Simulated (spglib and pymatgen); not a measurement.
Cs in I4/mmm

Space group I4/mmm (No. 139); a = 5.5001 Å, b = 5.5001 Å, c = 8.1945 Å, α = 90.00°, β = 90.00°, γ = 90.00°

```json
[
 {"atom": "Cs", "site": "2a", "symmetry": "4/mmm", "x": "0.0000", "y": "0.0000", "z": "0.0000"}
]
```

In the conventional cell, repeated periodically, the Cs atom at (0.0000, 0.0000, 0.0000) of the first cell is replaced by Sc; no atom relaxes.

Task: Give the symmetry of the changed crystal and its independent sites.

Result: Tetragonal, point group 4/mmm (order 16, from 16), Pearson symbol tP2. (No energy is implied.) Sites in one of the equivalent settings:

Space group P4/mmm (No. 123); a = 5.5001 Å, b = 5.5001 Å, c = 8.1945 Å, α = 90.00°, β = 90.00°, γ = 90.00°

```csv
atom,site,symmetry,x,y,z
Sc,1a,4/mmm,0.0000,0.0000,0.0000
Cs,1d,4/mmm,0.5000,0.5000,0.5000
```

Structure: Materials Project mp-1183694, relaxed with DFT. By spglib and pymatgen, symprec 0.01 Å.
